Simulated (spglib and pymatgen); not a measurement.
Simulated powder pattern, Cu Kα1, λ = 1.54056 Å (kinematic, ideal powder, no thermal factors, no anomalous dispersion; the 14 strongest lines at most, above 1 %, up to 2θ = 90°):

```json
[
 {"2θ (°)": "5.23", "I/Imax (%)": "31"},
 {"2θ (°)": "15.74", "I/Imax (%)": "56"},
 {"2θ (°)": "24.88", "I/Imax (%)": "41"},
 {"2θ (°)": "26.17", "I/Imax (%)": "31"},
 {"2θ (°)": "27.58", "I/Imax (%)": "100"},
 {"2θ (°)": "35.08", "I/Imax (%)": "28"},
 {"2θ (°)": "37.76", "I/Imax (%)": "59"},
 {"2θ (°)": "43.36", "I/Imax (%)": "60"},
 {"2θ (°)": "46.40", "I/Imax (%)": "24"},
 {"2θ (°)": "48.38", "I/Imax (%)": "26"},
 {"2θ (°)": "52.16", "I/Imax (%)": "17"},
 {"2θ (°)": "58.47", "I/Imax (%)": "18"},
 {"2θ (°)": "58.83", "I/Imax (%)": "16"},
 {"2θ (°)": "75.84", "I/Imax (%)": "15"}
]
```

**Question.** Pick the candidate that matches the pattern.
A. Dy2Al6Si4Pt, R-3m, hexagonal axes (No. 166), a = b = 4.1703 Å, c = 50.6337 Å, α = β = 90.00°, γ = 120.00°
B. Gd2Al6Si4Pt, R-3m, hexagonal axes (No. 166), a = b = 4.1615 Å, c = 51.0342 Å, α = β = 90.00°, γ = 120.00°
C. Dy2Al6Si4Au, R-3m, hexagonal axes (No. 166), a = b = 4.2083 Å, c = 50.3444 Å, α = β = 90.00°, γ = 120.00°
D. Tb2Al6Si4Pt, R-3m, hexagonal axes (No. 166), a = b = 4.1485 Å, c = 50.9308 Å, α = β = 90.00°, γ = 120.00°

**Answer.** A, Dy2Al6Si4Pt, R-3m, hexagonal axes (No. 166), a = b = 4.1703 Å, c = 50.6337 Å, α = β = 90.00°, γ = 120.00°

Other candidates: Dy2Al6Si4Au, DFT-relaxed, Materials Project mp-11631; Tb2Al6Si4Pt, DFT-relaxed, Materials Project mp-11628; Gd2Al6Si4Pt, DFT-relaxed, Materials Project mp-637030.

Coordinates from mp-11630 of the Materials Project (computed, not measured). Analysis: spglib and pymatgen, 0.01 Å.
